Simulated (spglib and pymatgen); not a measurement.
Bi2TeO5 structure problem

Consider the following.

```
CELL_PARAMETERS angstrom
     11.58876     0.00000     0.00000
      0.00000     8.26591     2.76126
      0.00000    -8.26591     2.76126
ATOMIC_POSITIONS crystal
  Bi 0.61820 0.74140 0.24140
  Bi 0.38180 0.24140 0.74140
  Bi 0.87400 0.25750 0.75750
  Bi 0.12600 0.75750 0.25750
  Bi 0.39160 0.93840 0.10780
  Bi 0.60840 0.10780 0.93840
  Bi 0.60840 0.43840 0.60780
  Bi 0.39160 0.60780 0.43840
  Te 0.13260 0.44590 0.60870
  Te 0.86740 0.60870 0.44590
  Te 0.86740 0.94590 0.10870
  Te 0.13260 0.10870 0.94590
  O  0.20670 0.56170 0.87930
  O  0.79330 0.87930 0.56170
  O  0.79330 0.06170 0.37930
  O  0.20670 0.37930 0.06170
  O  0.48400 0.13690 0.45890
  O  0.51600 0.45890 0.13690
  O  0.51600 0.63690 0.95890
  O  0.48400 0.95890 0.63690
  O  0.70670 0.38980 0.88980
  O  0.29330 0.88980 0.38980
  O  0.06840 0.13780 0.43340
  O  0.93160 0.43340 0.13780
  O  0.93160 0.63780 0.93340
  O  0.06840 0.93340 0.63780
  O  0.26380 0.91000 0.81960
  O  0.73620 0.81960 0.91000
  O  0.73620 0.41000 0.31960
  O  0.26380 0.31960 0.41000
  O  0.50000 0.72980 0.72980
  O  0.50000 0.22980 0.22980
```

### Question
Reduce this cell to its standard setting and name the space group.

### Answer
Orthorhombic, point group mm2, Pearson symbol oS64; the primitive cell holds 32 atoms. Sites, in one of the equivalent choices of origin:

Space group Aem2 (No. 39); a = 11.5888 Å, b = 16.5318 Å, c = 5.5225 Å, α = β = γ = 90.00°

```tsv
atom	site	symmetry	x	y	z
Bi	4c	.m.	0.6182	0.2500	0.0086
Bi	4c	.m.	0.1260	0.2500	0.9925
Bi	8d	1	0.6084	0.0847	0.4769
Te	8d	1	0.1326	0.0814	0.4727
O	8d	1	0.2067	0.1588	0.2795
O	8d	1	0.5160	0.1610	0.2021
O	4c	.m.	0.7067	0.2500	0.3602
O	8d	1	0.0684	0.1478	0.7144
O	8d	1	0.7362	0.0452	0.1352
O	4b	..2	0.5000	0.5000	0.2702
```

Coordinates from mp-23334 of the Materials Project (computed, not measured). Analysis: spglib and pymatgen, 0.01 Å.
